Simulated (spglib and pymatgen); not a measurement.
```
CELL_PARAMETERS angstrom
      4.46157     0.00000     0.00000
     -2.23079     3.86383     0.00000
      0.00000     0.00000     7.27246
ATOMIC_POSITIONS crystal
  Y  0.66667 0.33333 0.23993
  Y  0.66667 0.33333 0.75811
  Ga 0.33333 0.66667 0.96939
  Ga 0.33333 0.66667 0.54753
  Ga 0.00000 0.00000 0.45445
  Ag 0.00000 0.00000 0.03059
```

### Question
Compute the reciprocal basis b1, b2, b3 (a_i·b_j = 2π δ_ij).

### Answer
rows in 1/Å:
```
1.4083  0.8131  0.0000
0.0000  1.6262  0.0000
0.0000  0.0000  0.8640
```

Zone volume 1.979 Å⁻³.

### Question
How many irreducible k-points remain of a Γ-centred 6×6×4 mesh, with time reversal?

### Answer
24 of 144.

### Question
Which high-symmetry points and path would a band plot use?

### Answer
One answer among several that fit: the path of Hinuma et al. (seekpath, lattice type hP2): Γ–M, M–K, K–Γ, Γ–A, A–L, L–H, H–A, L–M, H–K.

| point | k1 | k2 | k3 |
|---|---|---|---|
| Γ | 0.0000 | 0.0000 | 0.0000 |
| M | 0.5000 | 0.0000 | 0.0000 |
| K | 0.3333 | 0.3333 | 0.0000 |
| A | 0.0000 | 0.0000 | 0.5000 |
| L | 0.5000 | 0.0000 | 0.5000 |
| H | 0.3333 | 0.3333 | 0.5000 |

The structure is the DFT-relaxed one (GGA, GGA+U or r2SCAN) of Materials Project entry mp-1216072. (spglib and pymatgen; tolerance 0.01 Å.)
